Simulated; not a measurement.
Hops of point defects in silicon, each between lowest sites run for its defect: PBE bands (plane waves to 420 eV, PAW, climbing-image NEB) beside r2SCAN single points (500 eV) at the PBE geometries. Static nuclei, no finite-size correction. The rows are a random draw from the bands that converged and passed our checks of state and shape. Saddle orders were checked for a part of the study's bands only and are not shown. Vacancies start on their lattice site; split forms were not set up. Charge states are imposed.

| Row | Defect | Route | Hop (Å) | Cell and PBE mesh | r2SCAN k-points | PBE barrier x (eV) | r2SCAN barrier y (eV) |
|---|---|---|---|---|---|---|---|
| 1 | interstitial Li, charge +1 | Li moves farthest | 2.37 | 216 sites, one k-point at (0.250, 0.250, 0.250) | same mesh | 0.60 | 0.63 |
| 2 | interstitial Cu, charge +1 | Cu moves farthest | 2.35 | 216 sites, one k-point at (0.250, 0.250, 0.250) | same mesh | 0.10 | 0.03 |
| 3 | interstitial P, charge +1 | P moves farthest | 1.93 | 64 sites, 2×2×2 shifted | same mesh | 0.72 | 0.76 |
| 4 | B-vacancy pair (B on Si, Si vacant), charge +1 | B changes places with the vacancy (B-vacancy distance between ideal sites 2.37 Å throughout) | 3.49 | 216 sites, one k-point at (0.250, 0.250, 0.250) | same mesh | 2.32 | 2.68 |
| 5 | B-vacancy pair (B on Si, Si vacant), charge +1 | a nearby Si jumps into the vacancy (B-vacancy distance between ideal sites 2.37 → 3.87 Å) | 2.75 | 216 sites, one k-point at (0.250, 0.250, 0.250) | same mesh | 1.02 | 1.29 |
| 6 | interstitial C, charge 0 | C moves farthest | 1.43 | 216 sites, one k-point at (0.250, 0.250, 0.250) | same mesh | 0.54 | ? |

Problem. Fit a straight line y = a x + b to rows 1 to 5, predict row 6, and compare with the computed value.

Solution. Means: x̄ = 0.952, ȳ = 1.078 eV. Sums: Sxx = 2.780, Sxy = 3.330 eV². So a = Sxy/Sxx = 1.198 and b = ȳ − a x̄ = -0.062 eV, with a scatter of 0.08 eV about the line. Row 6: 1.198 × 0.54 − 0.062 ≈ 0.58 eV. The computed r2SCAN value is 0.69 eV, +0.11 eV from the line, beyond the scatter. The line only summarises these rows of one host.
